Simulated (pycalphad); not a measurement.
All values are pycalphad results on the COST 507 light-alloy database (1999) (1 atm), not direct measurements. These are 1990s assessments: newer ones move some temperatures and phases. Kinetics are ignored, which matters at the lower temperatures.

Molar enthalpy of Ti-0.61Ta (at.%) in equilibrium (SER reference):

```json
[
 {"T (°C)": "2577", "H (kJ/mol)": "112.09", "phases": "liquid"},
 {"T (°C)": "2457", "H (kJ/mol)": "106.54", "phases": "liquid"},
 {"T (°C)": "2337", "H (kJ/mol)": "100.99", "phases": "liquid"},
 {"T (°C)": "2217", "H (kJ/mol)": "95.44", "phases": "liquid"},
 {"T (°C)": "2097", "H (kJ/mol)": "89.89", "phases": "liquid"},
 {"T (°C)": "1977", "H (kJ/mol)": "84.34", "phases": "liquid"},
 {"T (°C)": "1857", "H (kJ/mol)": "78.79", "phases": "liquid"},
 {"T (°C)": "1737", "H (kJ/mol)": "73.25", "phases": "liquid"},
 {"T (°C)": "1697", "H (kJ/mol)": "71.40", "phases": "liquid"},
 {"T (°C)": "1657", "H (kJ/mol)": "55.43", "phases": "bcc"},
 {"T (°C)": "1617", "H (kJ/mol)": "53.94", "phases": "bcc"},
 {"T (°C)": "1497", "H (kJ/mol)": "49.61", "phases": "bcc"},
 {"T (°C)": "1377", "H (kJ/mol)": "45.48", "phases": "bcc"},
 {"T (°C)": "1257", "H (kJ/mol)": "41.53", "phases": "bcc"},
 {"T (°C)": "1137", "H (kJ/mol)": "37.74", "phases": "bcc"},
 {"T (°C)": "1017", "H (kJ/mol)": "34.08", "phases": "bcc"},
 {"T (°C)": "897", "H (kJ/mol)": "30.51", "phases": "bcc"},
 {"T (°C)": "777", "H (kJ/mol)": "22.41", "phases": "hcp"},
 {"T (°C)": "657", "H (kJ/mol)": "18.49", "phases": "hcp"},
 {"T (°C)": "537", "H (kJ/mol)": "14.69", "phases": "hcp"},
 {"T (°C)": "417", "H (kJ/mol)": "11.03", "phases": "hcp"},
 {"T (°C)": "297", "H (kJ/mol)": "7.51", "phases": "hcp"}
]
```

Cooling from 1697 °C to 1657 °C, across the freezing range, releases 16.0 kJ/mol, or 328 J/g. The slope is 46 J/(mol K) in the liquid and 37 J/(mol K) just below the solidus, where it includes any heat of precipitation. Liquidus 1676 °C, solidus 1673 °C. Changes were sought between steps of 40 K, so a narrower field can be missed.
